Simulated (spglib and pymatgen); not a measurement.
## Eu(DyS₂)₂ in Pnma

```cif
data_Dy8Eu4S16
_chemical_formula_sum 'Eu4 Dy8 S16'
_space_group_name_H-M_alt 'Pnma'
_space_group_IT_number 62
_space_group_name_Hall '-P 2ac 2n'
_cell_length_a 11.87654
_cell_length_b 3.96699
_cell_length_c 14.25425
_cell_angle_alpha 90.000
_cell_angle_beta 90.000
_cell_angle_gamma 90.000
loop_
_atom_site_label
_atom_site_type_symbol
_atom_site_symmetry_multiplicity
_atom_site_Wyckoff_symbol
_atom_site_fract_x
_atom_site_fract_y
_atom_site_fract_z
_atom_site_occupancy
Eu1 Eu 4 c 0.24398 0.75000 0.33887 1
Dy1 Dy 4 c 0.07050 0.75000 0.11014 1
Dy2 Dy 4 c 0.41969 0.25000 0.10108 1
S1 S 4 c 0.20904 0.25000 0.17882 1
S2 S 4 c 0.13323 0.25000 0.47280 1
S3 S 4 c 0.02058 0.25000 0.71580 1
S4 S 4 c 0.41426 0.25000 0.42003 1
```

Task: Decompose the zone-centre vibrations into irreducible representations and say which are IR or Raman active.

Result: Point group mmm, 28 atoms in the primitive cell, 84 modes. Γ = 14Ag + 7B1g + 14B2g + 7B3g + 7Au + 14B1u + 7B2u + 14B3u. Acoustic: B1u + B2u + B3u. IR active: 13B1u + 6B2u + 13B3u. Raman active: 14Ag + 7B1g + 14B2g + 7B3g. Silent: 7Au. (Labels as in phonopy's character tables, standard setting.)

Coordinates from mp-1193960 of the Materials Project (computed, not measured). (spglib and pymatgen; tolerance 0.01 Å.)
